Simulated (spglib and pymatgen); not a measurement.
```cif
data_Dy3Ga9Ni6
_chemical_formula_sum 'Dy3 Ga9 Ni6'
_space_group_name_H-M_alt 'P6/mmm'
_space_group_IT_number 191
_space_group_name_Hall '-P 6 2'
_cell_length_a 8.90728
_cell_length_b 8.90728
_cell_length_c 4.02433
_cell_angle_alpha 90.000
_cell_angle_beta 90.000
_cell_angle_gamma 120.000
loop_
_atom_site_label
_atom_site_type_symbol
_atom_site_symmetry_multiplicity
_atom_site_Wyckoff_symbol
_atom_site_fract_x
_atom_site_fract_y
_atom_site_fract_z
_atom_site_occupancy
Dy1 Dy 2 c 0.33333 0.66667 0.00000 1
Dy2 Dy 1 b 0.00000 0.00000 0.50000 1
Ga1 Ga 6 j 0.00000 0.29311 0.00000 1
Ga2 Ga 3 g 0.50000 0.50000 0.50000 1
Ni1 Ni 6 m 0.18266 0.36533 0.50000 1
```

Which lines does a powder of this crystal give with Cu Kα radiation (λ = 1.54184 Å)?

Simulated powder pattern, Cu Kα, λ = 1.54184 Å (kinematic, ideal powder, no thermal factors, no anomalous dispersion; the 30 strongest lines at most, above 1 %, up to 2θ = 90°):

```tsv
2θ (°)	d (Å)	I/Imax (%)	hkl
24.96	3.568	29	(1 0 -1 1)
29.92	2.986	10	(1 1 -2 1)
32.15	2.785	79	(2 0 -2 1)
34.89	2.571	60	(3 0 -3 0)
38.11	2.361	100	(2 1 -3 1)
40.51	2.227	76	(2 2 -4 0)
41.68	2.167	100	(3 0 -3 1)
45.06	2.012	58	(0002)
46.61	1.948	45	(2 2 -4 1)
47.13	1.928	7.8	(4 0 -4 0)
51.65	1.770	11	(3 2 -5 0)
56.83	1.620	15	(3 2 -5 1)
58.22	1.585	28	(3 0 -3 2)
59.53	1.553	6.0	(4 1 -5 1)
62.18	1.493	41	(2 2 -4 2)
62.57	1.485	10	(3 3 -6 0)
64.71	1.441	22	(5 0 -5 1)
67.22	1.393	10	(3 3 -6 1)
67.24	1.392	5.2	(4 0 -4 2)
68.45	1.371	17	(4 2 -6 1)
70.92	1.329	7.8	(3 2 -5 2)
72.10	1.310	19	(5 1 -6 1)
73.69	1.286	21	(6 0 -6 0)
74.88	1.268	6.9	(4 3 -7 0)
74.96	1.267	7.0	(2 0 -2 3)
78.49	1.219	12	(2 1 -3 3)
80.38	1.195	9.9	(3 3 -6 2)
80.81	1.189	13	(3 0 -3 3)
84.28	1.149	6.9	(2 2 -4 3)
87.64	1.113	10	(4 4 -8 0)
```

Coordinates from mp-542992 of the Materials Project (computed, not measured). By spglib and pymatgen, symprec 0.01 Å.
